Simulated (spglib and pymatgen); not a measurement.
## AlPd in P2₁3

Space group P2₁3 (No. 198); a = b = c = 4.866 Å, α = β = γ = 90.00°

```tsv
atom	site	symmetry	x	y	z
Al	4a	.3.	0.8444	0.8444	0.8444
Pd	4a	.3.	0.1482	0.1482	0.1482
```

In the conventional cell, repeated periodically, the Pd atom at (0.1482, 0.1482, 0.1482) of the first cell is removed; no atom relaxes.

Question: What space group results, and how do the sites split?

Answer: Trigonal, point group 3 (order 3, from 12), Pearson symbol hR7. (No energy is implied.) Sites in one of the equivalent settings:

Space group R3, hexagonal axes (No. 146); a = 6.881 Å, b = 6.881 Å, c = 8.428 Å, α = 90.00°, β = 90.00°, γ = 120.00°

| atom | site | symmetry | x | y | z |
|---|---|---|---|---|---|
| Al | 3a | 3. | 0.0000 | 0.0000 | 0.8444 |
| Al | 9b | 1 | 0.1037 | 0.3963 | 0.0518 |
| Pd | 9b | 1 | 0.0678 | 0.6357 | 0.2839 |

Structure: Materials Project mp-7189, relaxed with DFT. (spglib and pymatgen; tolerance 0.01 Å.)
